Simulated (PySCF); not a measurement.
Gas-phase reaction: 2 CH3GeH3 + 4 GeH2 = 3 Ge2H6 + 2 CH

Computed with PySCF and rigid-rotor harmonic-oscillator thermochemistry at 1 bar. † marks an energy on the PBE0/def2-TZVP geometry and frequencies; other levels use their own. 6-31G* has spherical d functions here. Open shells (unrestricted): CH (multiplicity 2, electronic degeneracy 4); the rest are closed-shell singlets. Spin-orbit splitting is ignored; it lowers the true energy and changes the entropy of CH. B3LYP is the form with VWN-RPA correlation. Ge: all electrons, no relativistic terms. GeH2: computed as isolated molecules; such fragments, hydroxides, amides, oligomers or adducts are transient or little studied in the gas. The harmonic model lacks anharmonicity and excited electronic states, which grow with temperature; levels with a mode under 35 cm⁻¹ are left out. Internal rotation in CH3GeH3, Ge2H6 is treated as a harmonic vibration of one conformer, which makes the entropy rough. Warning, spin contamination: CH (PBE/def2-TZVP†, PBE0/def2-SVP†, PBE0/def2-TZVP, LDA/def2-TZVP†, ωB97M-V/def2-TZVP†).

```tsv
level	ΔE electronic, kJ	ΔH°(298 K), kJ	ΔS°(298 K), J/K	ΔG°(1600 K), kJ
B3LYP/6-31G*	658	625	-152	811
PBE/def2-TZVP†	631	601	-155	792
PBE0/def2-SVP†	597	567	-155	758
PBE0/def2-TZVP	585	555	-155	746
LDA/def2-TZVP†	654	625	-155	816
ωB97M-V/def2-TZVP†	608	578	-155	769
```
ΔH° is lowest at PBE0/def2-TZVP and highest at B3LYP/6-31G*. No reference value is set beside these.
